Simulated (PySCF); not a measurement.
Gas-phase reaction: SO₂ + 3 CO + 2 CS₂ → 5 COS

Computed with PySCF (xtb for GFN2) and rigid-rotor harmonic-oscillator thermochemistry at 1 bar. The comparison is the NASA 1993 polynomial table, which mixes measured and estimated data. † marks an energy on the PBE0/def2-TZVP geometry and frequencies; other levels use their own. CCSD(T) freezes the core. 6-31G* has spherical d functions here. All species are closed-shell singlets. For this reaction the table lies outside the span of B3LYP, CCSD(T), M06-2X, MP2, PBE0, r2SCAN, ωB97M-V, ωB97X-V in their largest bases here; which side is off was not settled. CCSD(T) isn't extrapolated to the basis-set limit. Warning, large T1 diagnostic: COS, CS₂, SO₂ (CCSD(T)/def2-SVP†).

Levels: a) CCSD(T)/def2-SVP†; b) LDA/def2-TZVP†; c) HF/def2-TZVP†; d) HF/6-31G*; e) GFN2-xTB.

**Question.** Order the levels by the distance of their ΔH°(298 K) from the table for this reaction, closest first.

**Answer.** c (-6 kJ), d (-89 kJ), a (-132 kJ), b (-218 kJ), e (-502 kJ)

The table gives -297 kJ. The order holds for this reaction alone, and for the 1993 entries, some of which have been revised since.
